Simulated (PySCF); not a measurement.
A structure optimised at PBE-D3(BJ)/def2-SVP, used in a PySCF frequency run:

```
C
F 1 1.3468
C 1 1.3515 2 118.92
F 3 1.3390 1 121.24 2 180.00
C 1 1.4881 2 115.38 3 180.00
H 5 1.1046 1 110.68 2 180.00
H 5 1.1105 6 108.89 1 121.59
H 5 1.1105 6 108.89 7 116.82
Br 3 1.8803 4 114.95 1 180.00
```
Charge 0, spin multiplicity 1.

Write its SMILES, formula and point group.

C/C(F)=C(\F)Br, C₃H₃BrF₂, Cs

What are its rotational constants (standard atomic weights)?

4.0783, 1.4380, 1.0704 GHz
